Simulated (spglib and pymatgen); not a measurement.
```cif
data_Cs8F24Tl4Y4
_chemical_formula_sum 'Cs8 Y4 Tl4 F24'
_space_group_name_H-M_alt 'Fm-3m'
_space_group_IT_number 225
_space_group_name_Hall '-F 4 2 3'
_cell_length_a 9.62506
_cell_length_b 9.62506
_cell_length_c 9.62506
_cell_angle_alpha 90.000
_cell_angle_beta 90.000
_cell_angle_gamma 90.000
loop_
_atom_site_label
_atom_site_type_symbol
_atom_site_symmetry_multiplicity
_atom_site_Wyckoff_symbol
_atom_site_fract_x
_atom_site_fract_y
_atom_site_fract_z
_atom_site_occupancy
Cs1 Cs 8 c 0.25000 0.25000 0.25000 1
Y1 Y 4 a 0.00000 0.00000 0.00000 1
Tl1 Tl 4 b 0.50000 0.50000 0.50000 1
F1 F 24 e 0.00000 0.00000 0.22475 1
```

Task: With the formal charges Cs +1, Y +3, Tl +1, F -1, give the electrostatic site potentials and the Ewald energy per formula unit.

Result: Ewald energy -85.32 eV per Cs2YTlF6 (-8232 kJ/mol). Potentials: Cs (8c) -8.01 V, Y (4a) -26.99 V, Tl (4b) -10.84 V, F (24e) 10.47 V (zero of potential: the cell average). This is the point-charge term alone, without repulsion, polarisation or covalency.

The structure is the DFT-relaxed one (GGA, GGA+U or r2SCAN) of Materials Project entry mp-1112482. Analysis: spglib and pymatgen, 0.01 Å.
